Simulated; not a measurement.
**A self-consistent single point of a sheet of MnP (2 atoms in the cell) with the unnamed code**

Method of the run: PBE (plane waves, PAW; the unnamed code).

Input:

Input for the unnamed code:
```yaml
# MnP
crystal:
  lattice:
    - [3.776622, 0.000000, 0.000000]
    - [-1.888311, 3.270650, 0.000000]
    - [0.000000, 0.000000, 14.000000]
  atoms:
    - { symbol: Mn, position: [0.666667, 0.333333, 0.500000], spin: 4.0 }
    - { symbol: P, position: [0.333333, 0.666667, 0.500000] }
basis:
  ecutwfc: 420.0 eV
kpoints:
  mp_grid: { grid: [7, 7, 1] }
hamiltonian:
  xc: pbe
  pseudopotentials: { kind: paw }
magnetization:
  spin_polarized: true
scf:
  occupations: { method: cold, width: 0.1 eV }
output:
  forces: true
  eigenvalues: true
  stress: true
```

Output, abridged:

```
WARN the atoms were moved onto the symmetric positions of the space group found under crystal.symmetry.tolerance 1.0e-5 (fractional …
WARN dft: RAYON_NUM_THREADS=1 ignored (pool sized by the plan → 1); use --threads N
Pseudopotentials: kind: paw
Pseudopotential: Mn, paw, valence charge 15
Pseudopotential: P, paw, valence charge 5
Crystal: 2 atoms, lattice volume = 172.928 Å³
Basis set: ecut = 420 eV, 3383 PW (Γ), exchange–correlation on 54×54×192 points (8 copies of the dense FFT grid, shifted against one another)
Bands: 16, of which v1, the nominal top of the filled ones, is band 10 counted from 1 (9 counted from 0)
Symmetry: 12 space group operations
Space group: P-6m2 (ITA 187), of the structure as read, at distance tolerance 5.6e-5 Å
Magnetic group: BNS 187.209 (UNI 1439), of the structure as read, at distance tolerance 5.6e-5 Å
k-points: 8 of 49 (time reversal used)
Initial density: superposition of atomic densities (neutral atoms: chi_scale 0, normalization atom)
Starting moments: Σ|m| = 4 μB on 1 of 2 sites
Initial wavefunctions: pseudopotential atomic-orbital guess
Eigensolver: davidson
Functional: x = pbe(κ = 0.804, μ = 0.2195149727645171), c = pbe(β = 0.06672455060314922)
SCF iter   1: F=—  HF=-4653.411814 eV  |F-HF|=—  |Δ(HF+E_count)|=         —  Δρ=1.75e-2 (↑1.75e-2 ↓1.72e-2)  dr2=1.94e0  dr2_m=1.90e-1  M=3.594 μB ∫|m|=3.888 μB  β_m=0.30  ethr=3.10e-3  ⟨swp⟩=6.8  Hψ=1587  notcnv=0
Mixer restart at iter 1: flushing history
all-band conjugate gradients solve this SCF's bands
preconditioner: auto → LDOS
spin=Collinear: LDOS preconditioning applied to the charge; magnetization (m = ρ↑ − ρ↓) channel mixes plain (no charge-response kernel on spin).
SCF iter   2: F=—  HF=-4653.250310 eV  |F-HF|=—  |Δ(HF+E_count)|=   1.62e-1  Δρ=1.31e-2 (↑1.31e-2 ↓1.24e-2)  dr2=9.46e-1  dr2_m=1.17e-1  M=3.560 μB ∫|m|=3.882 μB  β_m=0.65  ethr=3.10e-3  ⟨swp⟩=2.0  Hψ=455  notcnv=0  defer=24
preconditioner: auto → none
   [... lines left out ...]
SCF iter  12: F=—  HF=-4653.263548 eV  |F-HF|=—  |Δ(HF+E_count)|=   4.00e-5  S|Δr|=    0.00e0  Δρ=9.43e-5 (↑7.64e-5 ↓9.43e-5)  dr2=1.59e-6  dr2_m=1.15e-5  M=3.477 μB ∫|m|=3.859 μB  β_m=0.39  ethr=3.12e-8  ⟨swp⟩=2.5  Hψ=417  notcnv=0  defer=17
iter 13 met the thresholds in force, and the SCF goes on: an eigenvalue changes by 1.44 meV, over its tolerance of 0.50 meV (output.eigenvalues, Limitations)
SCF iter  13: F=-4653.263552 eV  HF=-4653.263552 eV  |F-HF|=9.22e-9  |Δ(HF+E_count)|=   3.91e-6  S|Δr|=    0.00e0  Δρ=5.60e-6 (↑5.60e-6 ↓4.50e-6)  dr2=6.05e-8  dr2_m=2.62e-8  M=3.479 μB ∫|m|=3.860 μB  β_m=0.64  ethr=5.00e-10  ⟨swp⟩=9.4  Hψ=1633  notcnv=0
SCF iter  14: F=-4653.263552 eV  HF=-4653.263552 eV  |F-HF|=4.55e-12  |Δ(HF+E_count)|=   2.50e-8  S|Δr|=    0.00e0  Δρ=1.95e-6 (↑1.95e-6 ↓1.61e-6)  dr2=6.42e-9  dr2_m=3.89e-9  M=3.479 μB ∫|m|=3.860 μB  ethr=3.03e-10  ⟨swp⟩=3.6  Hψ=931  notcnv=0
SCF 1 converged in 14 iterations: F = -4653.263552 eV  dr2 = 6.42e-9
Stability not checked (fill_not_monotonic)
SCF converged after 14 iterations
an eigenvalue changed by more than its tolerance at an iteration that met the thresholds in force, so the SCF went on 1 time …
Magnetization: 3.4792 μB (11.7396 up, 8.2604 down)
Absolute magnetization: 3.8605 μB (∫|ρ↑−ρ↓|, with the PAW one-centre terms)
Spin contamination: 0.1522 ħ² per cell (⟨S²⟩ above its minimum at these occupations)
Per-site moments (μB) at R_I (Å): [(3.0225091574135976, 0.8994288314675429), (-0.12255322585920748, 0.8994288314675429)]
Free energy (F): -4653.263552 eV
Harris-Foulkes:  -4653.263552 eV  (|F-HF|=4.55e-12)
Internal energy: -4653.256390 eV  (E = F + TS)
E sigma→0 (E₀):  -4653.261165 eV
Entropy (-TS):   -0.007162 eV (-3.581 meV/atom)
Fermi energy:    -1.541223 eV
--- Per-component energies (eV) ---
  E_band       = -528.300567
  E_kinetic    = 373.516693
  E_local      = -7793.038556  (includes V_loc(G=0)·N_el)
  E_nonlocal   = 280.368834
  E_hartree    = 3562.055879
  E_xc         = -173.483036
  E_vxc        = -203.808032  (∫ρ·V_xc dr)
  E_paw        = -1871.748267  (= ΣΔE_a)
  E_vpaw       = -309.446575  (= ΣTr[D̂ρ^β])
  E_aug_tail   = -0.000006  (compensation charges beyond the density's cutoff)
  E_ewald      = 969.072069
  E_smearing   = -0.007162  (= −TS)
  E_closure    = -0.000000  (closes the sum)
  Σ components = -4653.263552   (vs F -4653.263552, Δ=0.00e0)
--- Forces (eV/Å), atoms counted from 1 ---
  atom   1  Mn     0.00000000     0.00000000     0.00000000
  atom   2  P      0.00000000     0.00000000     0.00000000
  max |Σ_I F_I| component: 2.04e-16 eV/Å
--- Stress (GPa, compression-positive) ---
        2.679258       0.000000       0.000000
        0.000000       2.679258       0.000000
        0.000000       0.000000       0.000142
  P = ⅓ Tr σ = 1.7862 GPa (17.862 kbar)
  The stress holds the Pulay correction. Without it, at fixed plane waves, as pw.x and ABINIT print it: P = 1.7784 GPa
--- Band table (eV; the first three rows and the last of 16) ---
  k-point 0 ↑: bands = ["-82.8854", "-51.9868", "-51.4724", "-51.4724", "-12.5724", "-5.9370", "-5.9370", "-4.2974", "-4.1676", "-4.1676", "-3.9576", "1.4283", "1.4283", "1.7771", "2.7464", "3.1908"]
  k-point 1 ↑: bands = ["-82.8854", "-51.9867", "-51.4735", "-51.4727", "-12.3870", "-6.0472", "-5.7864", "-4.6490", "-4.2684", "-4.1879", "-3.2463", "-0.0230", "0.6924", "2.1734", "2.9600", "3.6215"]
  k-point 2 ↑: bands = ["-82.8854", "-51.9865", "-51.4759", "-51.4733", "-11.9199", "-6.2523", "-5.3825", "-5.0065", "-4.2331", "-4.2117", "-2.2476", "-2.0393", "-0.5812", "2.9568", "3.1531", "4.1531"]
  k-point 7 ↓: bands = ["-79.3404", "-48.2234", "-48.2209", "-48.0683", "-11.3463", "-5.2739", "-4.2210", "-3.6513", "-2.0707", "-1.4532", "-0.5916", "-0.3250", "0.8792", "3.2158", "5.3212", "5.5433"]
```

The run converged in 14 iterations.

The starting cell was generated: these elements placed on a structure prototype, without a prior relaxation; it need not be a known phase or ordering of this composition. With one magnetic atom in the cell only a parallel order is possible.

These are the values that this program gave, and no reference: magnetic slabs can end in a higher state.
